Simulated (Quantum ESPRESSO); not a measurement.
**A self-consistent single point of Mo (Im-3m, 1 atom in the cell) with Quantum ESPRESSO**

Level of theory: LDA (PZ), PSlibrary ultrasoft (LDA) pseudopotentials (plane waves; Quantum ESPRESSO).

Input:

```fortran
&control
  calculation = 'scf'
  outdir = './tmp'
  pseudo_dir = './'
  verbosity = 'high'
  tprnfor = .true.
  tstress = .true.
/
&system
  ibrav = 0
  nat = 1
  ntyp = 1
  ecutwfc = 55
  ecutrho = 330
  occupations = 'smearing'
  smearing = 'fd'
  degauss = 0.0073499
/
&electrons
  conv_thr = 1.0d-10
  mixing_beta = 0.4
/
ATOMIC_SPECIES
Mo    95.9500  Mo.pz-spn-rrkjus_psl.1.0.0.UPF
CELL_PARAMETERS bohr
  -2.96143705     2.96143705     2.96143705
   2.96143705    -2.96143705     2.96143705
   2.96143705     2.96143705    -2.96143705
ATOMIC_POSITIONS crystal
Mo    0.00000000    0.00000000    0.00000000
K_POINTS automatic
15 15 15  0 0 0
```

Log, with long lists cut:

```
     file Mo.pz-spn-rrkjus_psl.1.0.0.UPF: wavefunction(s)  4S renormalized
     Message from routine setup:
     using ibrav=0 with symmetry is DISCOURAGED, use correct ibrav instead
     G-vector sticks info
     --------------------
     sticks:   dense  smooth     PW     G-vecs:    dense   smooth      PW
     Sum         649     435    139                10473     5721    1061

     bravais-lattice index     =            0
     lattice parameter (alat)  =       5.1294  a.u.
     unit-cell volume          =     103.8885 (a.u.)^3
     number of atoms/cell      =            1
     number of atomic types    =            1
     number of electrons       =        14.00
     number of Kohn-Sham states=           11
     kinetic-energy cutoff     =      55.0000  Ry
     charge density cutoff     =     330.0000  Ry
     scf convergence threshold =      1.0E-10
     mixing beta               =       0.4000
     number of iterations used =            8  plain     mixing
     Exchange-correlation= LDA
                           (   1   1   0   0   0   0   0)

     crystal axes: (cart. coord. in units of alat)
               a(1) = (  -0.577350   0.577350   0.577350 )
               a(2) = (   0.577350  -0.577350   0.577350 )
               a(3) = (   0.577350   0.577350  -0.577350 )

     reciprocal axes: (cart. coord. in units 2 pi/alat)
               b(1) = (  0.000000  0.866025  0.866025 )
               b(2) = (  0.866025  0.000000  0.866025 )
               b(3) = (  0.866025  0.866025  0.000000 )

     ./Mo.pz-spn-rrkjus_psl.1.0.0.UPF
     Pseudo is Ultrasoft + core correction, Zval = 14.0
     Using radial grid of 1229 points,  6 beta functions with:
     Q(r) pseudized with 0 coefficients

     atomic species   valence    mass     pseudopotential
     Mo               14.00    95.95000     Mo( 1.00)

     48 Sym. Ops., with inversion, found

   Cartesian axes

     site n.     atom                  positions (alat units)
         1        Mo     tau(   1) = (   0.0000000   0.0000000   0.0000000  )

   Crystallographic axes

     site n.     atom                  positions (cryst. coord.)
         1        Mo     tau(   1) = (  0.0000000  0.0000000  0.0000000  )

     number of k points=   120  Fermi-Dirac smearing, width (Ry)=  0.0073
                       cart. coord. in units 2pi/alat
        k(    1) = (   0.0000000   0.0000000   0.0000000), wk =   0.0005926
        k(    2) = (   0.0577350   0.0577350   0.0000000), wk =   0.0071111
        k(    3) = (   0.1154701   0.1154701   0.0000000), wk =   0.0071111
   [... 117 lines left out ...]

     Dense  grid:    10473 G-vectors     FFT dimensions: (  30,  30,  30)

     Smooth grid:     5721 G-vectors     FFT dimensions: (  25,  25,  25)

     Initial potential from superposition of free atoms

     starting charge      13.9993, renormalised to      14.0000

     Self-consistent Calculation

     iteration #  1     ecut=    55.00 Ry     beta= 0.40
     Davidson diagonalization with overlap

---- Real-time Memory Report at c_bands before calling an iterative solver
            73 MiB given to the printing process from OS
            29 MiB allocation reported by mallinfo(arena+hblkhd)
------------------
     ethr =  1.00E-02,  avg # of iterations =  3.3

     Threshold (ethr) on eigenvalues was too large:
     Diagonalizing with lowered threshold

     Davidson diagonalization with overlap

---- Real-time Memory Report at c_bands before calling an iterative solver
            92 MiB given to the printing process from OS
            59 MiB allocation reported by mallinfo(arena+hblkhd)
------------------
     ethr =  2.49E-04,  avg # of iterations =  1.8

     total energy              =    -139.66530628 Ry
     estimated scf accuracy    <       0.03702234 Ry

     iteration #  2     ecut=    55.00 Ry     beta= 0.40
     Davidson diagonalization with overlap

---- Real-time Memory Report at c_bands before calling an iterative solver
            92 MiB given to the printing process from OS
            60 MiB allocation reported by mallinfo(arena+hblkhd)
------------------
     ethr =  2.64E-04,  avg # of iterations =  2.0

     total energy              =    -139.66757482 Ry
     estimated scf accuracy    <       0.00360051 Ry

     iteration #  3     ecut=    55.00 Ry     beta= 0.40
     Davidson diagonalization with overlap

---- Real-time Memory Report at c_bands before calling an iterative solver
            92 MiB given to the printing process from OS
            60 MiB allocation reported by mallinfo(arena+hblkhd)
------------------
     ethr =  2.57E-05,  avg # of iterations =  2.4

     total energy              =    -139.66802799 Ry
     estimated scf accuracy    <       0.00032834 Ry

   [... 3 blocks of this kind left out ...]

     iteration #  7     ecut=    55.00 Ry     beta= 0.40
     Davidson diagonalization with overlap

---- Real-time Memory Report at c_bands before calling an iterative solver
            94 MiB given to the printing process from OS
            61 MiB allocation reported by mallinfo(arena+hblkhd)
------------------
     ethr =  1.89E-12,  avg # of iterations =  2.8

     total energy              =    -139.66804750 Ry
     estimated scf accuracy    <          5.5E-10 Ry

     iteration #  8     ecut=    55.00 Ry     beta= 0.40
     Davidson diagonalization with overlap

---- Real-time Memory Report at c_bands before calling an iterative solver
            94 MiB given to the printing process from OS
            61 MiB allocation reported by mallinfo(arena+hblkhd)
------------------
     ethr =  1.89E-12,  avg # of iterations =  2.0

     End of self-consistent calculation

          k = 0.0000 0.0000 0.0000 (   683 PWs)   bands (ev):

   -39.6765 -12.9590 -12.9590 -12.9590  14.1572  20.0655  20.0655  20.0655
    23.1233  23.1233  36.5028

     occupation numbers
     1.0000   1.0000   1.0000   1.0000   1.0000   1.0000   1.0000   1.0000
     0.0000   0.0000   0.0000

          k = 0.0577 0.0577 0.0000 (   686 PWs)   bands (ev):

   -39.6646 -13.0279 -12.9801 -12.9595  14.3572  19.9522  20.0468  20.2551
    22.9582  23.1267  36.8955

     occupation numbers
     1.0000   1.0000   1.0000   1.0000   1.0000   1.0000   1.0000   1.0000
     0.0000   0.0000   0.0000

   [... 118 blocks of this kind left out ...]

     the Fermi energy is    21.4275 ev

!    total energy              =    -139.66804750 Ry
     estimated scf accuracy    <          6.0E-11 Ry
     smearing contrib. (-TS)   =      -0.00164779 Ry
     internal energy E=F+TS    =    -139.66639971 Ry

     The total energy is F=E-TS. E is the sum of the following terms:
     one-electron contribution =     -17.39505567 Ry
     hartree contribution      =      17.50601567 Ry
     xc contribution           =     -19.34769262 Ry
     ewald contribution        =    -120.42966709 Ry

     convergence has been achieved in   8 iterations

     Forces acting on atoms (cartesian axes, Ry/au):

     atom    1 type  1   force =     0.00000000    0.00000000    0.00000000

     Total force =     0.000000     Total SCF correction =     0.000000

          total   stress  (Ry/bohr**3)                   (kbar)     P=      -64.40
  -0.00043782   0.00000000   0.00000000          -64.40        0.00        0.00
   0.00000000  -0.00043782   0.00000000            0.00      -64.40        0.00
   0.00000000   0.00000000  -0.00043782            0.00        0.00      -64.40

   JOB DONE.
```

The run converged in 8 iterations.

The starting cell has typed, rounded lattice constants, without a prior relaxation at this level. Its lattice was rescaled by up to half a per cent. Spin polarisation is off. With a pressure of about -6 GPa the cell is away from its equilibrium volume at this level.
